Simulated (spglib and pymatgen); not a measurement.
**SrMg in Pm-3m**

Space group Pm-3m (No. 221); a = b = c = 4.190 Å, α = β = γ = 90.00°

| atom | site | symmetry | x | y | z |
|---|---|---|---|---|---|
| Sr | 1b | m-3m | 0.5000 | 0.5000 | 0.5000 |
| Mg | 1a | m-3m | 0.0000 | 0.0000 | 0.0000 |

In a 2×2×2 supercell of the conventional cell, repeated periodically, the Sr atom at (0.5000, 0.5000, 0.5000) of the first cell is replaced by Sc; no atom relaxes.

Task: What space group results, and how do the sites split?

Result: Cubic, point group m-3m (order 48, from 48), Pearson symbol cP16. (No energy is implied.) Sites in one of the equivalent settings:

Space group Pm-3m (No. 221); a = b = c = 8.381 Å, α = β = γ = 90.00°

```json
[
 {"atom": "Sc", "site": "1a", "symmetry": "m-3m", "x": "0.0000", "y": "0.0000", "z": "0.0000"},
 {"atom": "Sr", "site": "3d", "symmetry": "4/mm.m", "x": "0.0000", "y": "0.0000", "z": "0.5000"},
 {"atom": "Sr", "site": "3c", "symmetry": "4/mm.m", "x": "0.0000", "y": "0.5000", "z": "0.5000"},
 {"atom": "Sr", "site": "1b", "symmetry": "m-3m", "x": "0.5000", "y": "0.5000", "z": "0.5000"},
 {"atom": "Mg", "site": "8g", "symmetry": ".3m", "x": "0.2500", "y": "0.2500", "z": "0.2500"}
]
```

Coordinates from mp-2564 of the Materials Project (computed, not measured). By spglib and pymatgen, symprec 0.01 Å.
